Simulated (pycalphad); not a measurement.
**Freezing of Mg-Cu-Zn alloys with rising Zn**

Source of the numbers: pycalphad with the COST 507 light-alloy database (1999); pressure 1 atm. The data set is of 1999 and partly superseded. Amounts are mole fractions of atoms.

Scheil-Gulliver runs (no diffusion in the solid, steps of 2 K) beside full equilibrium.

| alloy | liquidus (K) | Scheil, half solid (K) | Scheil, 80 % solid (K) | Scheil, invariant end (K) | liquid left at that end | equilibrium solidus (K) |
|---|---|---|---|---|---|---|
| Mg-2.73Cu-0.19Zn (at.%) | 898 | 873 | 784 | 713 | 0.02 | 740 |
| Mg-2.73Cu-0.37Zn (at.%) | 897 | 870 | 778 | 714 | 0.04 | 723 |
| Mg-2.73Cu-0.56Zn (at.%) | 895 | 867 | 771 | 713 | 0.06 | 713 |
| Mg-2.73Cu-0.75Zn (at.%) | 894 | 864 | 763 | 713 | 0.08 | 713 |
| Mg-2.73Cu-1.12Zn (at.%) | (withheld) | (withheld) | (withheld) | 713 | (withheld) | 713 |

Complete the blanks.


- Mg-2.73Cu-1.12Zn (at.%), liquidus (K): 891
- Mg-2.73Cu-1.12Zn (at.%), Scheil, half solid (K): 859
- Mg-2.73Cu-1.12Zn (at.%), Scheil, 80 % solid (K): 749
- Mg-2.73Cu-1.12Zn (at.%), liquid left at that end: 0.12
